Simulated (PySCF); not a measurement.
Gas-phase reaction: 2 CHCl + C₄H₆ (butadiene) + HCl → 3 C₂H₃Cl

Computed with PySCF (xtb for GFN2) and rigid-rotor harmonic-oscillator thermochemistry at 1 bar. † marks an energy on the PBE0/def2-TZVP geometry and frequencies; other levels use their own. CCSD(T) freezes the core. All species are closed-shell singlets. CCSD(T) isn't extrapolated to the basis-set limit; its ΔH°(298 K) is -594.5 kJ in def2-SVP and -581.2 kJ in def2-TZVPP. The harmonic model lacks anharmonicity and excited electronic states, which grow with temperature; levels with a mode under 35 cm⁻¹ are left out. Internal rotation in C₄H₆ (butadiene) is treated as a harmonic vibration of one conformer, which makes the entropy rough. Warning, large T1 diagnostic: CHCl (CCSD(T)/def2-TZVPP†).

```csv
level,"ΔE electronic, kJ","ΔH°(298 K), kJ","ΔS°(298 K), J/K","ΔG°(1000 K), kJ"
BLYP/def2-TZVP†,-596,-568,-143,-422
CCSD(T)/def2-TZVPP†,-608,-581,-143,-434
GFN2-xTB,-643,-616,-140,-473
PBE/def2-SVP,-661,-635,-142,-490
PBE0/def2-SVP†,-670,-643,-143,-496
PBE0/def2-TZVP,-649,-622,-143,-475
LDA/def2-TZVP†,-711,-683,-143,-537
ωB97X-V/def2-TZVP†,-633,-606,-143,-459
```
ΔH° is lowest at LDA/def2-TZVP† and highest at BLYP/def2-TZVP†. No reference value is set beside these.
